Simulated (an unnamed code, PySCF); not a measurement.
H₂I₂Si, charge +1, doublet, at the geometry of the source list (a state made from the parent by changing its charge; the spin is typed, not shown lowest) (all electrons, no relativity), with bond 3-1 at 1.8 times its length. Base run: CASSCF(7,5)/STO-3G (PySCF).

PySCF was given this input:
```python
from pyscf import gto, scf, mcscf
import numpy

mol = gto.M(
    atom='''
Si    0.004700   -0.257900    0.007200
I     2.012000    1.152200   -0.004800
I    -3.596380    2.304760   -0.101520
H    -0.025200   -1.001600    1.248700
H     0.004500   -1.058500   -1.198000
''',
    basis='sto-3g',
    charge=1,
    spin=1,
    verbose=4,
)

mf = scf.ROHF(mol)
mf.kernel()
mc = mcscf.CASSCF(mf, 5, 7)
mc.fix_spin_(ss=0.75)
mc.kernel()
occ = numpy.linalg.eigvalsh(mc.fcisolver.make_rdm1(mc.ci, mc.ncas, mc.nelecas))[::-1]
ss = mc.fcisolver.spin_square(mc.ci, mc.ncas, mc.nelecas)[0]
print('natural occupations', occ.round(4), ' <S^2>', round(ss, 4))
```

Programs used: unnamed code, PySCF; a row that names a program was run with it.

Variants of this job, named by their change:

```json
[
 {"change": "base", "ΔE vs base (mEh)": "0.000", "natural occupations": "2.00 2.00 1.89 1.00 0.12", "<S^2> of the state": "0.75", "outcome": "converged"},
 {"change": "conv_tol = 1e-5", "ΔE vs base (mEh)": "0.091", "natural occupations": "2.00 2.00 1.88 1.00 0.12", "<S^2> of the state": "0.75", "outcome": "converged"},
 {"change": "orbitals = fixed (CASCI); correction = SC-NEVPT2", "ΔE vs base (mEh)": "-40.089", "natural occupations": "2.00 2.00 1.82 1.00 0.18", "<S^2> of the state": "0.75", "outcome": "converged"},
 {"change": "state_average = 2 states", "ΔE vs base (mEh)": "3.134", "natural occupations": "-", "<S^2> of the state": "-", "outcome": "converged"},
 {"change": "code = unnamed", "ΔE vs base (mEh)": "-0.404", "natural occupations": "-", "<S^2> of the state": "-", "outcome": "converged"},
 {"change": "active space = 5 electrons, 6 orbitals", "ΔE vs base (mEh)": "-18.732", "natural occupations": "1.97 1.89 1.00 0.11 0.02 0.00", "<S^2> of the state": "0.75", "outcome": "converged"},
 {"change": "correction = SC-NEVPT2", "ΔE vs base (mEh)": "-42.373", "natural occupations": "2.00 2.00 1.89 1.00 0.12", "<S^2> of the state": "0.75", "outcome": "converged"},
 {"change": "active space = 5 electrons, 5 orbitals", "ΔE vs base (mEh)": "-16.709", "natural occupations": "1.97 1.89 1.00 0.11 0.02", "<S^2> of the state": "0.75", "outcome": "converged"},
 {"change": "solver = newton", "ΔE vs base (mEh)": "-", "natural occupations": "-", "<S^2> of the state": "-", "outcome": "not converged"},
 {"change": "fix_spin_ = off", "ΔE vs base (mEh)": "0.006", "natural occupations": "2.00 2.00 1.89 1.00 0.12", "<S^2> of the state": "0.75", "outcome": "converged"},
 {"change": "active space = 9 electrons, 8 orbitals", "ΔE vs base (mEh)": "-38.062", "natural occupations": "2.00 1.98 1.96 1.88 1.00 0.12 0.04 0.03", "<S^2> of the state": "0.75", "outcome": "converged"}
]
```

Active orbitals are taken around the Fermi level unless the row says otherwise; CASSCF can end in different local minima, and two programs can end on different orbitals. State-averaged rows give the lowest state.

Open shells are given as the SCF converged; they aren't shown to be the lowest states, and a large step between rows can be another state.
